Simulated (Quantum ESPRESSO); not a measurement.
## LiScF4: field gradients at the nuclei

```
LiScF4
1.0
   -2.52879     2.52879     5.08996
    2.52879    -2.52879     5.08996
    2.52879     2.52879    -5.08996
Li Sc F
2 2 8
Direct
  0.00000   0.00000   0.00000
  0.75000   0.25000   0.50000
  0.25000   0.75000   0.50000
  0.50000   0.50000   0.00000
  0.25868   0.37008   0.46782
  0.12008   0.15226   0.61140
  0.90226   0.79086   0.53218
  0.54086   0.50868   0.38860
  0.49132   0.87992   0.03218
  0.62992   0.09774   0.88860
  0.84774   0.45914   0.96782
  0.20914   0.74132   0.11140
```
The cell comes from the Materials Project (a computed structure). It is LiScF4 in I4₁/a; whether this form has been observed was not checked. Stability against distortions was not tested. The run has no spin polarisation.

Computed: field gradients by a PBE PAW density (pw.x of a modified build of Quantum ESPRESSO, JTH datasets) with the all-electron reconstruction of Petrilli and co-workers, 22.5 Ha, k-mesh 6×6×6 through Γ.

```
site                            site symmetry  Vzz (10²¹ V/m²)   η_Q       ∣C_Q∣ (MHz)
------------------------------  -------------  ---------------  ----  ----------------
Li (atoms 1, 2)                            -4        under 0.2     –  under 0.19 (⁷Li)
Sc (atoms 3, 4)                            -4        under 0.2     –  under 1.0 (⁴⁵Sc)
F (atoms 5, 6, 7, 8, 9, 10, …)              1            -4.65  0.91                 –
```

Quadrupole moments taken as inputs (sizes, barn, from the tables of PySCF and pymatgen): ⁷Li 0.0401, ⁴⁵Sc 0.22.

Principal values are ordered |Vxx| ≤ |Vyy| ≤ |Vzz|, η = (Vxx − Vyy)/Vzz, and C_Q = eQVzz/h is given by its size. Cores are frozen. Against all-electron runs on small test molecules, this scheme's |Vzz| missed by −6 to +4 % (−29 % in KF) on F. Where η passes 0.9 the sign of Vzz means little.
